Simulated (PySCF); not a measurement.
Gas-phase reaction: 4 Al(CH3)2Cl ⇌ Al2H6 + 2 AlHCl2 + 2 C4H8 (trans-2-butene)

Computed with PySCF and rigid-rotor harmonic-oscillator thermochemistry at 1 bar. † marks an energy on the PBE0/def2-TZVP geometry and frequencies; other levels use their own. MP2 and CCSD(T) freeze the core. 6-31G* has spherical d functions here. All species are closed-shell singlets. Methyl groups turn as free rotors in Al(CH3)2Cl. Al(CH3)2Cl, Al2H6, AlHCl2: computed as isolated molecules; such fragments, hydroxides, amides, oligomers or adducts are transient or little studied in the gas. MP2 isn't extrapolated to the basis-set limit; its ΔH°(298 K) is 335.6 kJ in def2-SVP and 407.1 kJ in def2-TZVPP. CCSD(T) isn't extrapolated to the basis-set limit. The harmonic model lacks anharmonicity and excited electronic states, which grow with temperature; levels with a mode under 35 cm⁻¹ are left out. Internal rotation in C4H8 (trans-2-butene) is treated as a harmonic vibration of one conformer, which makes the entropy rough.

ΔH° and ΔS° at 298 K: CCSD(T)/def2-SVP† 292 kJ, 55 J/K; HF/6-31G* 313 kJ, 57 J/K; HF/def2-TZVP† 312 kJ, 55 J/K; MP2/def2-SVP† 336 kJ, 55 J/K; MP2/def2-TZVPP† 407 kJ, 55 J/K.

### Question
With the heat capacities included, give log10 K (1 bar) at 600, 1400, 1600, 1800, 2000 K from CCSD(T)/def2-SVP†, HF/6-31G*, HF/def2-TZVP†, MP2/def2-SVP†, MP2/def2-TZVPP†.

### Answer
```
T (K)  CCSD(T)/def2-SVP†  HF/6-31G*  HF/def2-TZVP†  MP2/def2-SVP†  MP2/def2-TZVPP†
-----  -----------------  ---------  -------------  -------------  ---------------
600                -22.7      -24.3          -24.3          -26.4            -32.6
1400                -7.8       -8.5           -8.6           -9.5            -12.1
1600                -6.4       -6.9           -7.0           -7.8            -10.1
1800                -5.2       -5.7           -5.8           -6.5             -8.5
2000                -4.3       -4.7           -4.8           -5.4             -7.2
```
